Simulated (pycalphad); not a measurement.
All values are pycalphad results on the COST 507 light-alloy database (1999) (1 atm), not direct measurements. The database dates from 1999; later assessments differ in places, in temperatures and in the compounds included. Amounts are mole fractions of atoms.

Compare equilibrium and Scheil-Gulliver solidification of Ti-24Mn (at.%).

Both start at the liquidus, 1623 K. In full equilibrium the last liquid goes at 1497 K (range 126 K), and at 1450 K the alloy holds BCC_A2. With no diffusion in the solid (Scheil-Gulliver, steps of 4 K) the liquid lasts to an invariant point at 1456 K (range 167 K), where the last 0.24 of it freezes; the solid then holds BCC_A2 0.91, BETA_TIMN 0.09.

| last step ahead of the change, T (K) | liquid left there | liquid composition there (at.%) | solids forming below it |
|---|---|---|---|
| 1623 | 1.00 | 24.0 Mn | BCC_A2 |
| 1456 | 0.24 | 38.0 Mn | BCC_A2 + BETA_TIMN |
Solids once formed stay as they are in this model, so peritectic reactions do not proceed; the changes are located to one step.

BCC_A2 is bcc.
